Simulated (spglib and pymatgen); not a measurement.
The cell below is in an arbitrary setting: basis, origin, orientation and order of atoms are not standard.

```xyz
28
Lattice="-7.4074 5.7444 -9.6413 0.0000 5.7444 0.0000 0.1714 -5.7444 -9.6413" Properties=species:S:1:pos:R:3 pbc="T T T"
K     -7.2841     2.4567   -16.5787
K     -7.2736     5.3289   -12.9053
K     -2.1321     2.4567    -4.2957
K     -0.8723    -0.4155    -9.0411
K     -6.2780     8.2011   -10.8016
K     -5.0182    -0.4155   -15.5471
Nd    -3.6489     2.4567    -7.9015
Nd    -3.5013    -0.4155   -11.9412
O     -4.6893     3.7285   -13.2013
O     -2.3228     5.3289    -4.4403
O     -4.6893     1.1849   -13.2013
O     -4.8275     2.4567   -15.4024
O     -1.4392     2.4567    -9.2108
O     -5.7111     5.3289   -10.6319
O     -3.5084     5.3289    -9.4547
O     -2.4610     4.0571    -6.6414
O     -5.4662     6.6019    -8.4193
O     -1.6841     1.1837   -11.4235
O     -5.4662     4.0559    -8.4193
O     -2.4610     0.8563    -6.6414
O     -6.8057     8.2011   -13.7731
O     -3.6419     2.4567   -10.3880
O     -1.6841    -2.0147   -11.4235
O     -0.3446    -0.4155    -6.0697
P     -2.1052     2.4567   -10.6261
P     -5.2724     2.4567   -13.9061
P     -1.8778    -0.4155    -5.9366
P     -5.0450     5.3289    -9.2166
```

Problem. Determine the space group and list the independent atoms.

Solution. Monoclinic, point group 2/m, Pearson symbol mP28; the primitive cell holds 28 atoms. Sites, in one of the equivalent choices of origin:

Space group P2₁/m (No. 11); a = 7.5787 Å, b = 5.7444 Å, c = 9.6428 Å, α = γ = 90.00°, β = 91.02°

```tsv
atom	site	symmetry	x	y	z
K	2e	m	0.3587	0.2500	0.0913
K	2e	m	0.5050	0.2500	0.6905
K	2e	m	0.7964	0.2500	0.4165
Nd	2e	m	0.0050	0.2500	0.7905
P	2e	m	0.2333	0.2500	0.4133
P	2e	m	0.8077	0.2500	0.0731
O	4f	1	0.7540	0.0284	0.1558
O	4f	1	0.1547	0.0286	0.3402
O	2e	m	0.0099	0.2500	0.0484
O	2e	m	0.2835	0.7500	0.0737
O	2e	m	0.1781	0.2500	0.5685
O	2e	m	0.4353	0.2500	0.3995
```

The structure is the DFT-relaxed one (GGA, GGA+U or r2SCAN) of Materials Project entry mp-17187. By spglib and pymatgen, symprec 0.01 Å.
